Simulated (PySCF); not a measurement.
Gas-phase reaction: 3 In(CH3)3.NH3 + C2H3 (vinyl) ⇌ 3 In(CH3)2NH2 + 5 CH3

Method: PySCF energies plus ideal-gas RRHO corrections (1 bar). † marks an energy on the PBE0/def2-TZVP geometry and frequencies; other levels use their own. Open shells (unrestricted): C2H3 (vinyl) (multiplicity 2), CH3 (multiplicity 2); the rest are closed-shell singlets. B3LYP is the form with VWN-RPA correlation. In: scalar-relativistic def2 core potential, no spin-orbit coupling. Adducts (In(CH3)3.NH3) have no counterpoise correction, and HF, PBE, BLYP, B3LYP and PBE0 lack dispersion. In(CH3)3.NH3, In(CH3)2NH2: computed as isolated molecules; such fragments, hydroxides, amides, oligomers or adducts are transient or little studied in the gas.

| level | ΔH°(298 K), kJ |
|---|---|
| B3LYP/def2-TZVP† | [?] |
| BLYP/def2-TZVP† | 580 |
| M06-2X/def2-TZVP† | 698 |
| PBE/def2-TZVP† | 660 |
| PBE0/def2-TZVP | [?] |
| LDA/def2-TZVP† | 861 |
| ωB97M-V/def2-TZVP† | [?] |
| ωB97X-V/def2-TZVP† | [?] |

Problem. What belongs in the gaps?

Solution. 
- B3LYP/def2-TZVP†, ΔH°(298 K), kJ: 599
- PBE0/def2-TZVP, ΔH°(298 K), kJ: 648
- ωB97M-V/def2-TZVP†, ΔH°(298 K), kJ: 705
- ωB97X-V/def2-TZVP†, ΔH°(298 K), kJ: 692
